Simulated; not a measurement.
Species: TaH4, net charge 1, singlet state. The spin state was set by rule; other spins were not relaxed. 
Coordinates optimised at B3LYP-D3(BJ)/def2-TZVP:
```
Ta
H 1 1.7356
H 1 1.7356 2 109.47
H 1 1.7356 2 109.47 3 120.00
H 1 1.7356 2 109.47 3 -120.00
```
Charge +1, spin multiplicity 1.

Total electronic energies in hartree. Valence correlation only, unless marked. No spin-orbit coupling. The frozen core is the preceding noble-gas configuration, with the filled d and f shells of earlier blocks. Past Kr the def2 sets carry scalar-relativistic core potentials. CBS(X,Y): correlation extrapolated as X^-3; Hartree-Fock from the larger set. [CCSD(T)-MP2]/basis is that difference in the basis named.

```
level                                                              program  energy (Eh)
----------------------------------------------------------  --------------  -----------
HF/def2-TZVPP                                                      unnamed    -58.34715
RI-HF/def2-TZVPP                                                   unnamed    -58.34716
r2SCAN-D4/def2-TZVPD                                       unnamed + dftd4    -59.02596
r2SCAN0/def2-TZVPD                                                 unnamed    -58.97194
HSE06/def2-TZVPD                                                   unnamed    -58.98083
CAM-B3LYP-D3(BJ)/def2-TZVPD                                unnamed + dftd3          ___
B2PLYP-D3(BJ)/def2-TZVPD                                   unnamed + dftd3    -58.80724
MP2/def2-TZVPP                                                     unnamed    -58.49857
MP2/CBS(def2-TZVPP,def2-QZVPP)                                     unnamed     -58.5165
CCSD/def2-SVP                                                      unnamed    -58.47853
CCSD/def2-SVPD                                                     unnamed    -58.48885
CCSD/def2-TZVPPD                                                   unnamed    -58.53113
CCSD(T)/def2-SVP                                                   unnamed    -58.48211
RI-MP2/CBS(def2-TZVPP,def2-QZVPP)+[CCSD(T)-MP2]/def2-TZVPP         unnamed     -58.5512
CCSD(T)/CBS(def2-TZVPPD,def2-QZVPPD)                               unnamed     -58.5482
```

Task: Some entries are withheld; supply them.

Result: 
- CAM-B3LYP-D3(BJ)/def2-TZVPD, energy (Eh): -58.95145
